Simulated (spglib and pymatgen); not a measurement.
Space group I4₁/amd, origin choice 1 (No. 141); a = 7.325 Å, b = 7.325 Å, c = 6.536 Å, α = 90.00°, β = 90.00°, γ = 90.00°

```tsv
atom	site	symmetry	x	y	z
Ce	4a	-4m2	0.0000	0.0000	0.0000
V	4b	-4m2	0.0000	0.0000	0.5000
O	16h	.m.	0.3182	0.0000	0.0712
```

Describe the stacking of atomic layers parallel to (100) and the surface mesh of an ideal cut.

Surface mesh 6.536 Å × 7.325 Å, angle 90.0°, area 47.87 Å². The stacking repeats (up to a lateral shift) every 3.662 Å. Layers (atoms within 0.1 Å grouped), per mesh:

```csv
layer,height (Å),atoms,formal charge,gap to next (Å)
1,0.00,Ce2 O4 V2,+8,1.33
2,1.33,O2,-4,1.00
3,2.33,O2,-4,1.33
```

With formal charges Ce +3, V +5, O -2: the layers are charged, but a repeat unit that starts at layer 3 has no dipole, Tasker type II (non-polar for that cut).

Structure: Materials Project mp-19214, relaxed with DFT. By spglib and pymatgen, symprec 0.01 Å.
